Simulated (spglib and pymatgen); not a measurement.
Simulated powder pattern, Co Kα, λ = 1.79026 Å (kinematic, ideal powder, no thermal factors, no anomalous dispersion; the 14 strongest lines at most, above 1 %, up to 2θ = 90°):

```
2θ (°)  I/Imax (%)
------  ----------
27.72           64
41.66           24
44.08          100
50.78           21
57.26           12
60.73           48
73.26          9.0
76.03           18
82.73           23
88.30           15
```

Problem. Which structure gives this pattern?
A. VRe, Cmmm (No. 65), a = 3.0297 Å, b = 4.3733 Å, c = 4.2306 Å, α = β = γ = 90.00°
B. ReB2, P6₃/mmc (No. 194), a = b = 2.9068 Å, c = 7.4729 Å, α = β = 90.00°, γ = 120.00°
C. ReTc, P-6m2 (No. 187), a = b = 2.7493 Å, c = 4.4403 Å, α = β = 90.00°, γ = 120.00°
D. TiB2, P6/mmm (No. 191), a = b = 3.0259 Å, c = 3.2288 Å, α = β = 90.00°, γ = 120.00°

Solution. B, ReB2, P6₃/mmc (No. 194), a = b = 2.9068 Å, c = 7.4729 Å, α = β = 90.00°, γ = 120.00°

Other candidates: ReTc, DFT-relaxed, Materials Project mp-1186915; TiB2, DFT-relaxed, Materials Project mp-1145; VRe, DFT-relaxed, Materials Project mp-1216229.

Coordinates from mp-1773 of the Materials Project (computed, not measured). (spglib and pymatgen; tolerance 0.01 Å.)
